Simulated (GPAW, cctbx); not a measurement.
# By hand: from a DFT structure factor to an extinction distance in (TiC)1(NbC)1

(TiC)1(NbC)1, P4/mmm (no. 123), a = 3.1184 Å, b = 3.1184 Å, c = 4.4167 Å, α = 90.00°, β = 90.00°, γ = 90.00°.

```
atom  mult.    x    y    z
 Nb1      1  1/2  1/2  1/2
 Ti1      1    0    0    0
  C1      1  1/2  1/2    0
  C2      1    0    0  1/2
```

The cell is a (TiC)1(NbC)1 superlattice along [001] of the rock-salt type, started at the mean lattice constant and relaxed freely, with no substrate.

A DFT run (GPAW, PBE, 550 eV, 8×8×6 k-points (along the axes of the calculation cell), Fermi–Dirac width 0.1 eV) gives the static X-ray structure factor of 001 as 17.710 e for the conventional cell; superposed free atoms give 17.929 e. **Problem.** Find the Fourier component V of the crystal potential and the two-beam extinction distance at 300 kV in both cases.

### 1. Geometry

The cell volume is Ω = 42.95 Å³ and d(001) = 4.4167 Å, so g = 1/d = 0.2264 Å⁻¹.

### 2. The nuclei

Electrons feel nuclei as well as electrons, so the nuclear charges are summed with the same phases.

Phase sums Σ exp(2πi h·x), turned so that the total is real and positive: Nb +1.000, Ti -1.000, C 0.000. Then F_Z = 41 × (+1.000) + 22 × (-1.000) + 6 × (0.000) = 19.00 e. The electron term has the same sign for this reflection.

### 3. Mott–Bethe

Poisson's equation, term by term, gives V = (e/4πε₀)(F_Z − F)/(πΩg²), with e/4πε₀ = 14.3996 V Å.

The prefactor is 14.3996 × 4.4167²/(π × 42.95) = 2.08184 V per electron. Free atoms: (19.00 − 17.929) × 2.08184 = 2.230 V. Crystal: (19.00 − 17.710) × 2.08184 = 2.686 V. F changes by -1.22 % and V by +20.4 %: the same 0.22 e is measured against F_Z − F = 1.1 e in place of F = 17.9 e.

### 4. Extinction distance

In the two-beam case ξ = 1/(λU) with U = 2γm₀eV/h², that is ξ = 150.41 V Å²/(γλV).

At 300 kV, λ = 0.01969 Å and γ = 1.5871. Free atoms: ξ = 2159 Å. Crystal: ξ = 1792 Å. The thickness fringes go as sin²(πt/ξ), so the two patterns slip by a quarter of a period when t|1/ξ₁ − 1/ξ₀| = 1/4, at t ≈ 264 nm. Thermal motion, absorption and many-beam coupling, left out here, change a real pattern.

### 5. Answer

V(001) is 2.69 V against 2.23 V, and ξ is 1792 against 2159 Å. Limits: static atoms, two beams.

What the underlying runs cost (TiNbC2), on shared hosts:

| program | run | level | atoms | k-mesh | cutoff | hardware | wall time |
| --- | --- | --- | --- | --- | --- | --- | --- |
| GPAW | relaxation | PBE | 4 | 7×7×5 | 670 eV | 4 MPI ranks of Arm Neoverse V1 | 19 s |
| GPAW | SCF and density | PBE | 4 | 8×8×6 | 550 eV | 4 MPI ranks of Arm Neoverse V1 | 15 s |
| cctbx | structure factors | – | – | – | – | 1 thread of Arm Neoverse V1 | 0.25 s |

Each time is that of one step. Some steps read the files of earlier runs, which need not all be listed here.

[Outputs are excerpts: Python notices, other lines and further rows are left out; steps that failed or that the build refused (PBEsol, TPSS) are not shown.]

[Logs are printed without paths, hosts, clocks, repeated set-up lines and the standing remarks that a program may print on its own settings, such as how far it seeks lower states.]
